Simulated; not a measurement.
Worked example: self-consistent single point of a (111) slab of Yb (cut from a parent of space group no. 225; 4 atoms in the cell) in the unnamed code.

Computed with PBE (plane waves, PAW; the unnamed code).

```xyz
4
Lattice="3.8943 0.0000 0.0000 1.9472 3.3726 0.0000 0.0000 0.0000 23.5391" Properties=species:S:1:pos:R:3 pbc="T T T"
Yb     0.0000     0.0000     7.0000
Yb     1.9472     1.1242    10.1797
Yb     3.8943     2.2484    13.3594
Yb     0.0000     0.0000    16.5391
```

Reference input (self-consistent single point, DFT, PBE, plane waves, default PAW files): basis.ecutwfc = 420 eV; kpoints.mp_grid.grid = 9 9 1; hamiltonian.xc = pbe; hamiltonian.pseudopotentials = {kind: paw} (the program's default PAW files); scf.occupations.method = fermi_dirac; scf.occupations.width = 0.1 eV. This run's input differs from it in these lines:

Input for the unnamed code:
```diff
@@ -11,3 +11,3 @@
 basis:
-  ecutwfc: 420.0
+  ecutwfc: 355.0
 kpoints:
```

The program printed (abridged):

```
SCF iter   1: F=—  HF=-55179.225551 eV  |F-HF|=—  |Δ(HF+E_count)|=         —  Δρ=7.61e-3  dr2=8.59e-1  ethr=1.77e-3  ⟨swp⟩=5.8  Hψ=2242  notcnv=0
all-band conjugate gradients solve this SCF's bands
preconditioner: auto → LDOS
SCF iter   2: F=—  HF=-55179.201224 eV  |F-HF|=—  |Δ(HF+E_count)|=   2.43e-2  Δρ=1.35e-2  dr2=5.76e-1  ethr=8.95e-4  ⟨swp⟩=2.2  Hψ=882  notcnv=0
   [... lines left out ...]
SCF iter  10: F=—  HF=-55179.168192 eV  |F-HF|=—  |Δ(HF+E_count)|=   2.71e-7  Δρ=5.38e-5  dr2=1.42e-5  ethr=1.23e-8  ⟨swp⟩=1.5  Hψ=729  notcnv=0
SCF iter  11: F=—  HF=-55179.168192 eV  |F-HF|=—  |Δ(HF+E_count)|=   3.87e-7  Δρ=3.42e-5  dr2=6.99e-6  ethr=1.23e-8  ⟨swp⟩=1.1  Hψ=697  notcnv=0
SCF iter  12: F=—  HF=-55179.168191 eV  |F-HF|=—  |Δ(HF+E_count)|=   3.02e-7  Δρ=3.20e-6  dr2=1.49e-7  ethr=7.28e-9  ⟨swp⟩=1.2  Hψ=748  notcnv=0
SCF iter  13: F=-55179.168191 eV  HF=-55179.168192 eV  |F-HF|=5.72e-8  |Δ(HF+E_count)|=   6.47e-8  Δρ=4.74e-6  dr2=8.98e-8  ethr=1.04e-10  ⟨swp⟩=8.2  Hψ=3695  notcnv=0
SCF 1 converged in 13 iterations: F = -55179.168191 eV  dr2 = 8.98e-8
Free energy (F): -55179.168191 eV
Internal energy: -55178.804576 eV  (E = F + TS)
E sigma→0 (E₀):  -55178.986384 eV
Entropy (-TS):   -0.363615 eV (-90.904 meV/atom)
Fermi energy:    3.632438 eV
--- Forces (eV/Å), atoms counted from 1 ---
  atom   1  Yb     0.00000000     0.00000000     0.23137203
  atom   2  Yb    -0.00000000    -0.00000000    -0.04640497
  atom   3  Yb     0.00000000     0.00000000     0.04640497
  atom   4  Yb    -0.00000000    -0.00000000    -0.23137203
--- Stress (GPa, compression-positive) ---
       -1.041562      -0.000000      -0.000000
       -0.000000      -1.041562      -0.000000
       -0.000000      -0.000000      -1.066982
  P = ⅓ Tr σ = -1.0500 GPa (-10.500 kbar)
  The stress holds the Pulay correction. Without it, at fixed plane waves, as pw.x and ABINIT print it: P = -1.0796 GPa
```

The run converged in 13 iterations. Against the reference run the free energy rises by 3.4 meV/atom and the largest force hardly changes (0.230 to 0.231 eV/Å).

The starting cell has typed, rounded lattice constants, without a prior relaxation at this level. The slab is cut from that crystal, and its faces are unrelaxed. Its lattice was rescaled by up to half a per cent. Spin-orbit coupling is off. Spin polarisation is off. The cutoff lies below the one recommended for these files.
